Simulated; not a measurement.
Output of an unnamed-code run (abridged):

```
WARN dft: RAYON_NUM_THREADS=1 ignored (pool sized by the plan → 1); use --threads N
Pseudopotentials: kind: paw
Pseudopotential: Ag, paw, valence charge 19
Pseudopotential: Ti, paw, valence charge 12
Pseudopotential: I, paw, valence charge 17
Pseudopotential: O, paw, valence charge 6
Crystal: 27 atoms, lattice volume = 389.260 Å³
Basis set: ecut = 420 eV, 7633 PW (Γ), exchange–correlation on 100×100×100 points (8 copies of the dense FFT grid, shifted against one another)
Bands: 157, of which v1, the nominal top of the filled ones, is band 130 counted from 1 (129 counted from 0)
Symmetry: 1 space group operations
Space group: P1 (ITA 1), of the structure as read, at distance tolerance 7.3e-5 Å
k-points: 14 of 27 (time reversal used)
PAW frozen core: Ag, regenerated for the run's functional, and the local potential with it
PAW frozen core: Ti, regenerated for the run's functional, and the local potential with it
PAW frozen core: I, regenerated for the run's functional, and the local potential with it
PAW frozen core: O, regenerated for the run's functional, and the local potential with it
Initial density: superposition of atomic densities (neutral atoms: chi_scale 0, normalization atom), corrected by the library's trained network
Initial wavefunctions: pseudopotential atomic-orbital guess
Eigensolver: davidson
Functional: x = pbesol(κ = 0.804, μ = 0.12345679012345678), c = pbesol(β = 0.046)
SCF iter   1: F=—  HF=-72176.674578 eV  |F-HF|=—  |Δ(HF+E_count)|=         —  Δρ=1.43e-2  dr2=6.26e-1  ethr=1.77e-3  ⟨swp⟩=6.0  Hψ=8991  notcnv=0  defer=40
all-band conjugate gradients solve this SCF's bands
preconditioner: auto → Resta (q_TF=auto, 2.551 Å⁻¹)
SCF iter   2: F=—  HF=-72176.519186 eV  |F-HF|=—  |Δ(HF+E_count)|=   1.55e-1  S|Δr|=    0.00e0  Δρ=3.56e-3  dr2=4.32e-2  ethr=2.41e-4  ⟨swp⟩=3.0  Hψ=3943  notcnv=0  defer=305
SCF iter   3: F=—  HF=-72176.513942 eV  |F-HF|=—  |Δ(HF+E_count)|=   5.24e-3  S|Δr|=    0.00e0  Δρ=1.74e-3  dr2=1.01e-2  ethr=1.66e-5  ⟨swp⟩=2.0  Hψ=3758  notcnv=0  defer=305
SCF iter   4: F=—  HF=-72176.513703 eV  |F-HF|=—  |Δ(HF+E_count)|=   2.39e-4  S|Δr|=    0.00e0  Δρ=9.61e-4  dr2=3.96e-3  ethr=3.87e-6  ⟨swp⟩=2.0  Hψ=3217  notcnv=0  defer=305
SCF iter   5: F=—  HF=-72176.513588 eV  |F-HF|=—  |Δ(HF+E_count)|=   1.15e-4  S|Δr|=    0.00e0  Δρ=3.50e-4  dr2=6.66e-4  ethr=1.52e-6  ⟨swp⟩=2.0  Hψ=2786  notcnv=0  defer=305
SCF iter   6: F=—  HF=-72176.513622 eV  |F-HF|=—  |Δ(HF+E_count)|=   3.44e-5  S|Δr|=    0.00e0  Δρ=1.32e-4  dr2=9.18e-5  ethr=2.56e-7  ⟨swp⟩=2.0  Hψ=2974  notcnv=0  defer=305
SCF iter   7: F=—  HF=-72176.512822 eV  |F-HF|=—  |Δ(HF+E_count)|=   8.00e-4  S|Δr|=    0.00e0  Δρ=5.76e-5  dr2=1.41e-5  ethr=3.53e-8  ⟨swp⟩=2.0  Hψ=3085  notcnv=0  defer=305
SCF iter   8: F=—  HF=-72176.512827 eV  |F-HF|=—  |Δ(HF+E_count)|=   4.92e-6  S|Δr|=    0.00e0  Δρ=3.40e-5  dr2=4.63e-6  ethr=5.41e-9  ⟨swp⟩=2.0  Hψ=3167  notcnv=0  defer=305
SCF iter   9: F=—  HF=-72176.512828 eV  |F-HF|=—  |Δ(HF+E_count)|=   5.58e-7  S|Δr|=    0.00e0  Δρ=1.06e-5  dr2=4.73e-7  ethr=1.78e-9  ⟨swp⟩=2.0  Hψ=2869  notcnv=0  defer=305
SCF iter  10: F=—  HF=-72176.512828 eV  |F-HF|=—  |Δ(HF+E_count)|=   2.96e-7  S|Δr|=    0.00e0  Δρ=7.88e-6  dr2=2.30e-7  ethr=3.85e-11  ⟨swp⟩=13.4  Hψ=11473  notcnv=0
SCF iter  11: F=-72176.512828 eV  HF=-72176.512828 eV  |F-HF|=1.14e-8  |Δ(HF+E_count)|=   1.60e-9  S|Δr|=    0.00e0  Δρ=2.97e-6  dr2=3.30e-8  ethr=3.85e-11  ⟨swp⟩=3.0  Hψ=7235  notcnv=0
SCF 1 converged in 11 iterations: F = -72176.512828 eV  dr2 = 3.30e-8
SCF converged after 11 iterations
Stability not checked (fill_not_monotonic)
Free energy (F): -72176.512828 eV
Harris-Foulkes:  -72176.512828 eV  (|F-HF|=1.14e-8)
Internal energy: -72176.512828 eV  (E = F + TS)
E sigma→0 (E₀):  -72176.512828 eV
Fermi energy:    8.787407 eV
Step filling:    the computed levels leave a gap of 2.4849 eV = 49.7 smearing widths
--- Per-component energies (eV) ---
  E_band       = -3289.882293
  E_kinetic    = 5620.281561
  E_local      = -24075.902178  (includes V_loc(G=0)·N_el)
  E_nonlocal   = 513.794913
  E_hartree    = 10905.275051
  E_xc         = -2531.229072
  E_vxc        = -3033.647012  (∫ρ·V_xc dr)
  E_paw        = -39848.198490  (= ΣΔE_a)
  E_vpaw       = -4125.004889  (= ΣTr[D̂ρ^β])
  E_aug_tail   = 0.044153  (compensation charges beyond the density's cutoff)
  E_ewald      = -22764.471664
  E_core_change = 3.892897  (= ΣΔE_core)
  E_smearing   = 0.000000  (= −TS)
  E_closure    = 0.000000  (closes the sum)
  Σ components = -72176.512828   (vs F -72176.512828, Δ=0.00e0)
--- Forces (eV/Å), atoms counted from 1 ---
  atom   1  Ag     0.03022974    -0.05726835     0.11283898
  atom   2  Ag    -0.11185758     0.10188129    -0.02805852
  atom   3  Ti    -2.21845756     1.98739326    -0.93518985
  atom   4  I      0.16648555     0.22469363    -1.13284265
  atom   5  I     -0.87086651    -0.80513116    -1.11093805
  atom   6  I     -3.81292130     1.39926537    -0.21877674
   [... 16 lines left out ...]
  atom  23  O      0.41116475     0.03407948     0.73058705
  atom  24  O      1.53771782    -1.31885144    -1.68266938
  atom  25  O     -0.46520689     0.05835238     0.22275403
  atom  26  O     -0.06370638     0.31214642    -0.38476805
  atom  27  O     -0.93350133     0.52096473     0.44931828
  max |Σ_I F_I| component: 5.76e-5 eV/Å
--- Stress (GPa, compression-positive) ---
        1.219439      -1.622249       1.425620
       -1.622249       1.752416       0.507654
        1.425620       0.507654       6.070261
  P = ⅓ Tr σ = 3.0140 GPa (30.140 kbar)
  The stress holds the Pulay correction. Without it, at fixed plane waves, as pw.x and ABINIT print it: P = 2.3953 GPa
--- Band table (eV; the first three rows and the last of 14) ---
  k-point 0: bands = ["-80.8382", "-80.7231", "-49.0250", "-44.4334", "-44.3949", "-44.3867", "-44.3133", "-44.2808", "-44.2752", "-39.9408", "-39.9031", "-39.8236", "-39.7951", "-39.7367", "-39.6446", "-39.6262", "-39.5904", "-39.5610", "-39.5570", [...]
  k-point 1: bands = ["-80.8382", "-80.7231", "-49.0250", "-44.4334", "-44.3949", "-44.3867", "-44.3133", "-44.2808", "-44.2752", "-39.9408", "-39.9031", "-39.8236", "-39.7951", "-39.7367", "-39.6446", "-39.6262", "-39.5903", "-39.5610", "-39.5570", [...]
  k-point 2: bands = ["-80.8382", "-80.7231", "-49.0250", "-44.4334", "-44.3949", "-44.3867", "-44.3133", "-44.2808", "-44.2752", "-39.9408", "-39.9031", "-39.8236", "-39.7951", "-39.7367", "-39.6446", "-39.6262", "-39.5904", "-39.5610", "-39.5570", [...]
  k-point 13: bands = ["-80.8382", "-80.7231", "-49.0250", "-44.4334", "-44.3949", "-44.3867", "-44.3133", "-44.2808", "-44.2752", "-39.9408", "-39.9031", "-39.8236", "-39.7951", "-39.7367", "-39.6446", "-39.6262", "-39.5903", "-39.5610", [...]
```

The structure:

```xyz
27
Lattice="5.4666 3.1561 3.7602 -5.4666 3.1561 3.7602 0.0000 -6.3123 3.7602" Properties=species:S:1:pos:R:3 pbc="T T T"
Ag    -0.0034     0.0462     7.6388
Ag     0.0077    -0.0170     3.6496
Ti     0.0802    -0.0909     0.0600
I     -2.1814    -2.6388     6.3588
I      3.4231    -0.5690     6.3503
I     -1.1284     3.2056     6.2854
I      2.1754     2.5911     4.9214
I     -3.3780     0.5920     4.9356
I      1.1062    -3.1596     4.9123
O     -4.0679    -2.4390     6.4093
O      4.1474    -2.2914     6.3386
O     -0.0742     4.7089     6.3331
O      4.0958     2.4206     4.9351
O     -4.1308     2.3401     4.8755
O     -0.0101    -4.7186     4.9639
O     -1.9807    -1.6468     7.8545
O      2.4971    -0.9343     7.8799
O     -0.4864     2.5465     7.7763
O      1.8762     1.6695     3.5218
O     -2.4209     0.8815     3.3400
O      0.4555    -2.5346     3.4859
O     -2.0256    -1.3439     5.0145
O      2.1947    -1.0180     4.9785
O     -0.2145     2.4434     4.9976
O      2.0737     1.3320     6.2572
O     -2.2296     1.0155     6.2947
O      0.1988    -2.3910     6.2803
```

Reconstruct the input of this run.

Other spellings and defaults could give the same log, and not every line can be read from it. The input that was run (DFT, PBEsol, plane waves, default PAW files made with PBE):

Input for the unnamed code:
```yaml
# TiAg2(IO3)6
crystal:
  lattice:
    - [5.466600, 3.156143, 3.760233]
    - [-5.466600, 3.156143, 3.760233]
    - [0.000000, -6.312286, 3.760233]
  atoms:
    - { symbol: Ag, position: [0.679291, 0.679911, 0.672276] }
    - { symbol: Ag, position: [0.323337, 0.321923, 0.325322] }
    - { symbol: Ti, position: [0.007855, -0.006812, 0.014923] }
    - { symbol: I, position: [0.224821, 0.623854, 0.842387] }
    - { symbol: I, position: [0.845984, 0.219796, 0.623035] }
    - { symbol: I, position: [0.623252, 0.829674, 0.218626] }
    - { symbol: I, position: [0.772065, 0.374130, 0.162614] }
    - { symbol: I, position: [0.159816, 0.777750, 0.375005] }
    - { symbol: I, position: [0.369794, 0.167435, 0.769166] }
    - { symbol: O, position: [0.067302, 0.811434, 0.825758] }
    - { symbol: O, position: [0.820240, 0.061552, 0.803909] }
    - { symbol: O, position: [0.803289, 0.816864, 0.064089] }
    - { symbol: O, position: [0.939930, 0.190693, 0.181830] }
    - { symbol: O, position: [0.177953, 0.933592, 0.185044] }
    - { symbol: O, position: [0.189941, 0.191786, 0.938384] }
    - { symbol: O, position: [0.428152, 0.790477, 0.870209] }
    - { symbol: O, position: [0.877584, 0.420792, 0.797202] }
    - { symbol: O, position: [0.779329, 0.868308, 0.420392] }
    - { symbol: O, position: [0.571959, 0.228749, 0.135873] }
    - { symbol: O, position: [0.121206, 0.564060, 0.202980] }
    - { symbol: O, position: [0.216827, 0.133511, 0.576705] }
    - { symbol: O, position: [0.188285, 0.558819, 0.586453] }
    - { symbol: O, position: [0.588310, 0.186841, 0.548841] }
    - { symbol: O, position: [0.552431, 0.591672, 0.184959] }
    - { symbol: O, position: [0.814699, 0.435351, 0.414006] }
    - { symbol: O, position: [0.407696, 0.815556, 0.450754] }
    - { symbol: O, position: [0.448653, 0.412279, 0.809257] }
basis:
  ecutwfc: 420.0
kpoints:
  mp_grid: { grid: [3, 3, 3] }
hamiltonian:
  xc: pbesol
  pseudopotentials: { kind: paw }
scf:
  occupations: { method: methfessel_paxton, width: 0.05 }
output:
  forces: true
  eigenvalues: true
  stress: true
```

The starting cell comes from a database of published, mostly measured structures (it also holds non-ambient and calculated ones), without a prior relaxation at this level. Its atoms were displaced at random from the sites of space group no. 148. Spin-orbit coupling is off. With a pressure of about 3 GPa the cell is away from its equilibrium volume at this level. Forces in this geometry exceed 1 eV/Å. The unnamed code's pressure includes its estimate of the finite-basis (Pulay) stress. Without the estimate this run gives 2.40 GPa. Another mesh or the band path of this cell gives a smaller gap, so this value is not converged in the mesh.

The unnamed code is a first-principles code.
